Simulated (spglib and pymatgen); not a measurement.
# Ba2SrIrO6: a form to analyse

The cell below is in an arbitrary setting: basis, origin, orientation and order of atoms are not standard.

```xyz
10
Lattice="13.8942 4.1037 3.9741 10.6008 0.1211 0.6718 -8.4627 -2.1527 -6.0491" Properties=species:S:1:pos:R:3 pbc="T T T"
Ba     4.0919     1.1438    -0.1278
Ba    11.0390     3.1957     1.8593
Ir     0.6183     0.1179    -1.1213
O     16.1551     3.3537     2.2616
O      9.5767     1.1069     0.1418
O     12.0184     1.9840    -0.7910
O      5.2507     0.3239    -2.8547
O     -0.0630     0.0726    -2.9473
O      6.7312     2.1143    -1.3702
Sr     7.5655     2.1698     0.8658
```

**Question.** Find the space group, the conventional cell and the occupied Wyckoff positions.

**Answer.** Cubic, point group m-3m, Pearson symbol cF40; the primitive cell holds 10 atoms. Sites, in one of the equivalent choices of origin:

Space group Fm-3m (No. 225); a = b = c = 8.673 Å, α = β = γ = 90.00°

```
atom  site  symmetry       x       y       z
----  ----  --------  ------  ------  ------
Ba      8c      -43m  0.2500  0.2500  0.2500
Sr      4a      m-3m  0.0000  0.0000  0.0000
Ir      4b      m-3m  0.5000  0.5000  0.5000
O      24e      4m.m  0.0000  0.0000  0.2752
```

The structure is the DFT-relaxed one (GGA, GGA+U or r2SCAN) of Materials Project entry mp-9115. By spglib and pymatgen, symprec 0.01 Å.
